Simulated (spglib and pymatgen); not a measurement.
**Rb2TmAgCl6 in Fm-3m**

```cif
data_Ag4Cl24Rb8Tm4
_chemical_formula_sum 'Rb8 Tm4 Ag4 Cl24'
_space_group_name_H-M_alt 'Fm-3m'
_space_group_IT_number 225
_space_group_name_Hall '-F 4 2 3'
_cell_length_a 10.69609
_cell_length_b 10.69609
_cell_length_c 10.69609
_cell_angle_alpha 90.000
_cell_angle_beta 90.000
_cell_angle_gamma 90.000
loop_
_atom_site_label
_atom_site_type_symbol
_atom_site_symmetry_multiplicity
_atom_site_Wyckoff_symbol
_atom_site_fract_x
_atom_site_fract_y
_atom_site_fract_z
_atom_site_occupancy
Rb1 Rb 8 c 0.25000 0.25000 0.25000 1
Tm1 Tm 4 a 0.00000 0.00000 0.00000 1
Ag1 Ag 4 b 0.50000 0.50000 0.50000 1
Cl1 Cl 24 e 0.00000 0.00000 0.24286 1
```

**Question.** Decompose the zone-centre vibrations into irreducible representations and say which are IR or Raman active.

**Answer.** Point group m-3m, 10 atoms in the primitive cell, 30 modes. Γ = A1g + Eg + T1g + 2T2g + 5T1u + T2u. Acoustic: T1u. IR active: 4T1u. Raman active: A1g + Eg + 2T2g. Silent: T1g + T2u. (Labels as in phonopy's character tables, standard setting.)

Coordinates from mp-1111628 of the Materials Project (computed, not measured). (spglib and pymatgen; tolerance 0.01 Å.)
